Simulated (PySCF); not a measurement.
Gas-phase reaction: (CH₃)₂Si + SiH₂ ⇌ 2 H₂CSiH₂

Computed with PySCF (xtb for GFN2) and rigid-rotor harmonic-oscillator thermochemistry at 1 bar. † marks an energy on the PBE0/def2-TZVP geometry and frequencies; other levels use their own. CCSD(T) freezes the core. 6-31G* has spherical d functions here. All species are closed-shell singlets. B3LYP is the form with VWN-RPA correlation. No R ln 2 is added for the mirror-image form of (CH₃)₂Si. (CH₃)₂Si, H₂CSiH₂: computed as isolated molecules; such fragments, hydroxides, amides, oligomers or adducts are transient or little studied in the gas. CCSD(T) isn't extrapolated to the basis-set limit; its ΔH°(298 K) is -18.8 kJ in def2-SVP and -25.6 kJ in def2-TZVPP. The harmonic model lacks anharmonicity and excited electronic states, which grow with temperature; levels with a mode under 35 cm⁻¹ are left out. Internal rotation in (CH₃)₂Si is treated as a harmonic vibration of one conformer, which makes the entropy rough.

ΔH° and ΔS° at 298 K: B3LYP/def2-TZVP† -31 kJ, -14 J/K; CCSD(T)/def2-TZVPP† -26 kJ, -14 J/K; GFN2-xTB -36 kJ, -12 J/K; HF/6-31G* 40 kJ, -23 J/K; HF/def2-TZVP† 4 kJ, -14 J/K.

With the heat capacities included, give log10 K (1 bar) at 500, 600, 800, 1800, 2500 K from B3LYP/def2-TZVP†, CCSD(T)/def2-TZVPP†, GFN2-xTB, HF/6-31G*, HF/def2-TZVP†.


```csv
T (K),B3LYP/def2-TZVP†,CCSD(T)/def2-TZVPP†,GFN2-xTB,HF/6-31G*,HF/def2-TZVP†
500,2.5,1.9,3.2,-5.3,-1.2
600,1.9,1.5,2.6,-4.7,-1.1
800,1.3,0.9,1.9,-3.8,-1.0
1800,0.3,0.1,1.0,-2.2,-0.8
2500,0.1,0.0,0.8,-1.9,-0.7
```
